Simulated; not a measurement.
A set of cells, compared by their density of states at the Fermi level.

Cell A: a slab of AlCr2C (P6₃/mmc) cut along (0001), 8 atoms, hexagonal cell of 2.84 Å (7.0 Å²), symmetry P3m1, 10.6 Å thick under 16 Å of vacuum, in-plane vectors held at the crystal's; planes from bottom to top: (Al | Cr | C | Cr) × 2, its two faces unlike (dipole correction applied); all atoms within 0.5 Å of the crystal's sites, so no reconstruction; spin state with PBE: no moments, k-point mesh 15×15×1.
```yaml
crystal:
  lattice:
    - [2.84090, 0.00000, 0.00000]
    - [1.42045, 2.46029, 0.00000]
    - [0.00000, 0.00000, 26.61830]
  atoms:
    - { symbol: Al, position: [0.33333, 0.33333, 0.30068] }
    - { symbol: Al, position: [0.66667, 0.66667, 0.53942] }
    - { symbol: Cr, position: [0.66667, 0.66667, 0.37972] }
    - { symbol: Cr, position: [0.33333, 0.33333, 0.46045] }
    - { symbol: Cr, position: [0.33333, 0.33333, 0.61864] }
    - { symbol: Cr, position: [0.66667, 0.66667, 0.69765] }
    - { symbol: C, position: [0.00000, 0.00000, 0.42014] }
    - { symbol: C, position: [0.00000, 0.00000, 0.65964] }
```

Cell B: a slab of AlCr2C (P6₃/mmc) cut along (0001), 16 atoms, hexagonal cell of 2.84 Å (7.0 Å²), symmetry P3m1, 23.3 Å thick under 16 Å of vacuum, in-plane vectors held at the crystal's; planes from bottom to top: (Al | Cr | C | Cr) × 4, its two faces unlike (dipole correction applied); all atoms within 0.5 Å of the crystal's sites, so no reconstruction; spin state with PBE: no moments, k-point mesh 15×15×1.
```yaml
crystal:
  lattice:
    - [2.84090, 0.00000, 0.00000]
    - [1.42045, 2.46029, 0.00000]
    - [0.00000, 0.00000, 39.33392]
  atoms:
    - { symbol: Al, position: [0.33333, 0.33333, 0.20345] }
    - { symbol: Al, position: [0.66667, 0.66667, 0.36509] }
    - { symbol: Cr, position: [0.66667, 0.66667, 0.25694] }
    - { symbol: Cr, position: [0.33333, 0.33333, 0.31158] }
    - { symbol: Cr, position: [0.33333, 0.33333, 0.41864] }
    - { symbol: Cr, position: [0.66667, 0.66667, 0.47315] }
    - { symbol: C, position: [0.00000, 0.00000, 0.28430] }
    - { symbol: C, position: [0.00000, 0.00000, 0.44589] }
    - { symbol: Al, position: [0.33333, 0.33333, 0.52671] }
    - { symbol: Al, position: [0.66667, 0.66667, 0.68826] }
    - { symbol: Cr, position: [0.66667, 0.66667, 0.58025] }
    - { symbol: Cr, position: [0.33333, 0.33333, 0.63476] }
    - { symbol: Cr, position: [0.33333, 0.33333, 0.74185] }
    - { symbol: Cr, position: [0.66667, 0.66667, 0.79532] }
    - { symbol: C, position: [0.00000, 0.00000, 0.60750] }
    - { symbol: C, position: [0.00000, 0.00000, 0.76960] }
```

Cell C: a slab of AlCr2C (P6₃/mmc) cut along (0001), 32 atoms, hexagonal cell of 2.84 Å (7.0 Å²), symmetry P3m1, 48.7 Å thick under 16 Å of vacuum, in-plane vectors held at the crystal's; planes from bottom to top: (Al | Cr | C | Cr) × 8, its two faces unlike (dipole correction applied); all atoms within 0.5 Å of the crystal's sites, so no reconstruction; spin state with PBE: no moments, k-point mesh 15×15×1.
```
CELL_PARAMETERS angstrom
      2.84090     0.00000     0.00000
      1.42045     2.46029     0.00000
      0.00000     0.00000    64.76515
ATOMIC_POSITIONS crystal
  Al 0.33333 0.33333 0.12351
  Al 0.66667 0.66667 0.22169
  Cr 0.66667 0.66667 0.15600
  Cr 0.33333 0.33333 0.18918
  Cr 0.33333 0.33333 0.25421
  Cr 0.66667 0.66667 0.28732
  C  0.00000 0.00000 0.17261
  C  0.00000 0.00000 0.27076
  Al 0.33333 0.33333 0.31985
  Al 0.66667 0.66667 0.41803
  Cr 0.66667 0.66667 0.35238
  Cr 0.33333 0.33333 0.38549
  Cr 0.33333 0.33333 0.45056
  Cr 0.66667 0.66667 0.48367
  C  0.00000 0.00000 0.36894
  C  0.00000 0.00000 0.46712
  Al 0.33333 0.33333 0.51621
  Al 0.66667 0.66667 0.61438
  Cr 0.66667 0.66667 0.54874
  Cr 0.33333 0.33333 0.58185
  Cr 0.33333 0.33333 0.64692
  Cr 0.66667 0.66667 0.68003
  C  0.00000 0.00000 0.56530
  C  0.00000 0.00000 0.66347
  Al 0.33333 0.33333 0.71256
  Al 0.66667 0.66667 0.81068
  Cr 0.66667 0.66667 0.74508
  Cr 0.33333 0.33333 0.77819
  Cr 0.33333 0.33333 0.84325
  Cr 0.66667 0.66667 0.87573
  C  0.00000 0.00000 0.76164
  C  0.00000 0.00000 0.86011
```

Cell D: a slab of AlCr2C (P6₃/mmc) cut along (0001), 40 atoms, hexagonal cell of 2.84 Å (7.0 Å²), symmetry P3m1, 61.4 Å thick under 16 Å of vacuum, in-plane vectors held at the crystal's; planes from bottom to top: (Al | Cr | C | Cr) × 10, its two faces unlike (dipole correction applied); all atoms within 0.5 Å of the crystal's sites, so no reconstruction; spin state with PBE: no moments, k-point mesh 15×15×1.
```
CELL_PARAMETERS angstrom
      2.84090     0.00000     0.00000
      1.42045     2.46029     0.00000
      0.00000     0.00000    77.48077
ATOMIC_POSITIONS crystal
  Al 0.33333 0.33333 0.10321
  Al 0.66667 0.66667 0.18527
  Cr 0.66667 0.66667 0.13037
  Cr 0.33333 0.33333 0.15811
  Cr 0.33333 0.33333 0.21246
  Cr 0.66667 0.66667 0.24014
  C  0.00000 0.00000 0.14426
  C  0.00000 0.00000 0.22630
  Al 0.33333 0.33333 0.26733
  Al 0.66667 0.66667 0.34940
  Cr 0.66667 0.66667 0.29452
  Cr 0.33333 0.33333 0.32220
  Cr 0.33333 0.33333 0.37659
  Cr 0.66667 0.66667 0.40427
  C  0.00000 0.00000 0.30836
  C  0.00000 0.00000 0.39043
  Al 0.33333 0.33333 0.43147
  Al 0.66667 0.66667 0.51354
  Cr 0.66667 0.66667 0.45867
  Cr 0.33333 0.33333 0.48635
  Cr 0.33333 0.33333 0.54074
  Cr 0.66667 0.66667 0.56842
  C  0.00000 0.00000 0.47251
  C  0.00000 0.00000 0.55458
  Al 0.33333 0.33333 0.59562
  Al 0.66667 0.66667 0.67769
  Cr 0.66667 0.66667 0.62282
  Cr 0.33333 0.33333 0.65050
  Cr 0.33333 0.33333 0.70489
  Cr 0.66667 0.66667 0.73256
  C  0.00000 0.00000 0.63666
  C  0.00000 0.00000 0.71873
  Al 0.33333 0.33333 0.75976
  Al 0.66667 0.66667 0.84178
  Cr 0.66667 0.66667 0.78695
  Cr 0.33333 0.33333 0.81462
  Cr 0.33333 0.33333 0.86900
  Cr 0.66667 0.66667 0.89616
  C  0.00000 0.00000 0.80078
  C  0.00000 0.00000 0.88310
```

Computed with an electronic-structure code (plane waves, PAW), the program's default PAW set, cutoff 420 eV. The structures are at rest with PBE, within the held lattices. Neutral cells; Fermi-Dirac smearing of at most 0.10 eV in the solids, energies taken to zero width. Larger cells are relaxed from a start prepared with the learned potential CHGNet, on a coarser mesh till forces fall under 0.03 eV/Å, which some starts already meet. The structures are the rest points that the relaxations reached, not proven lowest. Values are for these cell sizes. A dispersion term ran beside these levels; it doesn't touch the electrons. Both spins, broadened by a Gaussian of 0.2 eV on the run's mesh.

Task: Give the density of states at the Fermi level (states/eV per atom) at the level PBE, cell by cell.

Result: 
```json
[
 {"cell": "A", "PBE": "0.97"},
 {"cell": "B", "PBE": "0.93"},
 {"cell": "C", "PBE": "0.90"},
 {"cell": "D", "PBE": "0.90"}
]
```

With PBE the value is lowest for C and D and highest for A.

The program is a quantum-chemistry and plane-wave code.
